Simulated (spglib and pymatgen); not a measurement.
Space group Pnma (No. 62); a = 13.5248 Å, b = 4.0696 Å, c = 13.8058 Å, α = 90.00°, β = 90.00°, γ = 90.00°

```csv
atom,site,symmetry,x,y,z
Yb,4c,.m.,0.3713,0.2500,0.4187
Y,4c,.m.,0.1079,0.2500,0.5824
Y,4c,.m.,0.1475,0.2500,0.2029
Se,4c,.m.,0.2143,0.2500,0.7648
Se,4c,.m.,0.2546,0.2500,0.0237
Se,4c,.m.,0.0293,0.7500,0.1155
Se,4c,.m.,0.0351,0.2500,0.3817
```

**Question.** List all atoms of the conventional cell.

**Answer.** 28 atoms, in fractional coordinates:

```tsv
atom	x	y	z
Yb	0.1287	0.7500	0.9187
Yb	0.3713	0.2500	0.4187
Yb	0.6287	0.7500	0.5813
Yb	0.8713	0.2500	0.0813
Y	0.1079	0.2500	0.5824
Y	0.3921	0.7500	0.0824
Y	0.6079	0.2500	0.9176
Y	0.8921	0.7500	0.4176
Y	0.1475	0.2500	0.2029
Y	0.3525	0.7500	0.7029
Y	0.6475	0.2500	0.2971
Y	0.8525	0.7500	0.7971
Se	0.2143	0.2500	0.7648
Se	0.2857	0.7500	0.2648
Se	0.7143	0.2500	0.7352
Se	0.7857	0.7500	0.2352
Se	0.2454	0.7500	0.5237
Se	0.2546	0.2500	0.0237
Se	0.7454	0.7500	0.9763
Se	0.7546	0.2500	0.4763
Se	0.0293	0.7500	0.1155
Se	0.4707	0.2500	0.6155
Se	0.5293	0.7500	0.3845
Se	0.9707	0.2500	0.8845
Se	0.0351	0.2500	0.3817
Se	0.4649	0.7500	0.8817
Se	0.5351	0.2500	0.1183
Se	0.9649	0.7500	0.6183
```

Structure: Materials Project mp-1193988, relaxed with DFT. By spglib and pymatgen, symprec 0.01 Å.
